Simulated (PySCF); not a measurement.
Gas-phase reaction: 4 H3SiGeH3 → 4 GeH3 + 2 Si2H5 + H2

Energies from PySCF, thermal terms from the rigid-rotor harmonic-oscillator model, ideal gas at 1 bar. † marks an energy on the PBE0/def2-TZVP geometry and frequencies. MP2 and CCSD(T) freeze the core. Open shells (unrestricted): GeH3 (multiplicity 2), Si2H5 (multiplicity 2); the rest are closed-shell singlets. Ge: all electrons, no relativistic terms. GeH3, Si2H5: computed as isolated molecules; such fragments, hydroxides, amides, oligomers or adducts are transient or little studied in the gas. MP2 isn't extrapolated to the basis-set limit. CCSD(T) isn't extrapolated to the basis-set limit.

PBE0/def2-QZVP† gives ΔH°(298 K) = 856 kJ.

**Question.** What do MP2/def2-SVP†, CCSD(T)/def2-SVP†, MP2/def2-TZVPP† give?

**Answer.** MP2/def2-SVP†: 854 kJ; CCSD(T)/def2-SVP†: 846 kJ; MP2/def2-TZVPP†: 904 kJ. For scale, ΔH°(298 K) is 856 kJ at this level, 899 kJ at ωB97M-V/def2-TZVP†, and runs from 655 to 1022 kJ over the 20 levels computed.
